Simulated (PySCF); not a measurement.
Gas-phase reaction: 2 BF₂OH + 4 BH₂ = 4 BH₂F + 2 H + B₂O₂

Energies from PySCF (xtb for GFN2), thermal terms from the rigid-rotor harmonic-oscillator model, ideal gas at 1 bar. † marks an energy on the PBE0/def2-TZVP geometry and frequencies; other levels use their own. MP2 and CCSD(T) freeze the core. Open shells (unrestricted): BH₂ (multiplicity 2), H (multiplicity 2); the rest are closed-shell singlets. GFN2 has no spin-polarisation term. BF₂OH, BH₂F: computed as isolated molecules; such fragments, hydroxides, amides, oligomers or adducts are transient or little studied in the gas. MP2 isn't extrapolated to the basis-set limit. CCSD(T) isn't extrapolated to the basis-set limit. Warning, large T1 diagnostic: B₂O₂ (CCSD(T)/def2-TZVPP†).

| level | ΔH°(298 K), kJ |
|---|---|
| CCSD(T)/def2-TZVPP† | -347 |
| GFN2-xTB | -597 |
| M06-2X/def2-TZVP† | ? |
| MP2/def2-SVP† | -432 |
| MP2/def2-TZVPP† | ? |
| PBE/def2-TZVP† | -390 |
| PBE0/def2-QZVP† | ? |
| PBE0/def2-SVP† | -352 |
| LDA/def2-TZVP† | ? |
| ωB97M-V/def2-TZVP† | -381 |
| ωB97X-V/def2-TZVP† | -365 |

**Question.** Some entries are withheld; supply them.

**Answer.** 
- M06-2X/def2-TZVP†, ΔH°(298 K), kJ: -323
- MP2/def2-TZVPP†, ΔH°(298 K), kJ: -389
- PBE0/def2-QZVP†, ΔH°(298 K), kJ: -325
- LDA/def2-TZVP†, ΔH°(298 K), kJ: -385
